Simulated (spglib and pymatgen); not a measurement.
A powder of NdTlPd is hexagonal.

Simulated powder pattern, Cu Kα, λ = 1.54184 Å (kinematic, ideal powder, no thermal factors, no anomalous dispersion; the 18 strongest lines at most, above 1 %, up to 2θ = 90°):

```json
[
 {"2θ (°)": "32.22", "I/Imax (%)": "100"},
 {"2θ (°)": "34.54", "I/Imax (%)": "52"},
 {"2θ (°)": "34.83", "I/Imax (%)": "64"},
 {"2θ (°)": "39.35", "I/Imax (%)": "39"},
 {"2θ (°)": "41.82", "I/Imax (%)": "27"},
 {"2θ (°)": "46.66", "I/Imax (%)": "20"},
 {"2θ (°)": "47.73", "I/Imax (%)": "8.8"},
 {"2θ (°)": "53.34", "I/Imax (%)": "5.8"},
 {"2θ (°)": "53.55", "I/Imax (%)": "8.9"},
 {"2θ (°)": "58.76", "I/Imax (%)": "6.8"},
 {"2θ (°)": "59.34", "I/Imax (%)": "22"},
 {"2θ (°)": "62.64", "I/Imax (%)": "19"},
 {"2θ (°)": "63.70", "I/Imax (%)": "33"},
 {"2θ (°)": "68.97", "I/Imax (%)": "5.8"},
 {"2θ (°)": "73.03", "I/Imax (%)": "6.3"},
 {"2θ (°)": "77.37", "I/Imax (%)": "8.3"},
 {"2θ (°)": "78.84", "I/Imax (%)": "5.9"},
 {"2θ (°)": "81.91", "I/Imax (%)": "11"}
]
```

Q: Assign Miller indices and find the cell.

A: Centring P, a = b = 7.9324 Å, c = 3.8933 Å, α = β = 90.00°, γ = 120.00°. Lines: 32.22° (1 1 -2 1), 34.54° (2 1 -3 0), 34.83° (2 0 -2 1), 39.35° (3 0 -3 0), 41.82° (2 1 -3 1), 46.66° (0002), 47.73° (3 1 -4 0), 53.34° (4 0 -4 0), 53.55° (3 1 -4 1), 58.76° (4 0 -4 1), 59.34° (2 1 -3 2), 62.64° (3 0 -3 2), 63.70° (3 2 -5 1), 68.97° (3 1 -4 2), 73.03° (5 0 -5 1), 77.37° (1 1 -2 3), 78.84° (2 0 -2 3), 81.91° (5 1 -6 1). The structure behind the pattern has space group P-62m (No. 189); the lines alone need not fix it.

The structure is the DFT-relaxed one (GGA, GGA+U or r2SCAN) of Materials Project entry mp-30799. By spglib and pymatgen, symprec 0.01 Å.
